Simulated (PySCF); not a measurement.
Gas-phase reaction: TaOF3 + 2 N + 2 F → TaF5 + N2O

Computed with PySCF (xtb for GFN2) and rigid-rotor harmonic-oscillator thermochemistry at 1 bar. † marks an energy on the PBE0/def2-TZVP geometry and frequencies; other levels use their own. CCSD(T) freezes the core. Open shells (unrestricted): N (multiplicity 4), F (multiplicity 2, electronic degeneracy 6); the rest are closed-shell singlets. GFN2 has no spin-polarisation term. Spin-orbit splitting is ignored; it lowers the true energy and changes the entropy of F. Ta: scalar-relativistic def2 core potential, no spin-orbit coupling. TaOF3: computed as isolated molecules; such fragments, hydroxides, amides, oligomers or adducts are transient or little studied in the gas. CCSD(T) isn't extrapolated to the basis-set limit; its ΔH°(298 K) is -1352.5 kJ in def2-SVP and -1408.6 kJ in def2-TZVPP. The harmonic model lacks anharmonicity and excited electronic states, which grow with temperature; levels with a mode under 35 cm⁻¹ are left out. Soft modes under 120 cm⁻¹ make the harmonic entropy rough for TaF5.

ΔH° and ΔS° at 298 K: CCSD(T)/def2-TZVPP† -1409 kJ, -385 J/K; GFN2-xTB -2480 kJ, -388 J/K; HF/def2-TZVP† -694 kJ, -385 J/K; PBE/def2-SVP -1704 kJ, -383 J/K; PBE/def2-TZVP† -1648 kJ, -385 J/K; PBE0/def2-QZVP† -1503 kJ, -385 J/K.

Problem. With the heat capacities included, give log10 K (1 bar) at 800, 1400, 1800, 2000, 2500 K from CCSD(T)/def2-TZVPP†, GFN2-xTB, HF/def2-TZVP†, PBE/def2-SVP, PBE/def2-TZVP†, PBE0/def2-QZVP†.

Solution. 
| T (K) | CCSD(T)/def2-TZVPP† | GFN2-xTB | HF/def2-TZVP† | PBE/def2-SVP | PBE/def2-TZVP† | PBE0/def2-QZVP† |
|---|---|---|---|---|---|---|
| 800 | 71.5 | 141.3 | 24.9 | 90.9 | 87.2 | 77.7 |
| 1400 | 31.9 | 71.7 | 5.2 | 43.0 | 40.8 | 35.4 |
| 1800 | 20.1 | 51.1 | -0.6 | 28.8 | 27.1 | 22.9 |
| 2000 | 16.0 | 43.9 | -2.6 | 23.8 | 22.3 | 18.5 |
| 2500 | 8.6 | 30.9 | -6.3 | 14.9 | 13.6 | 10.6 |
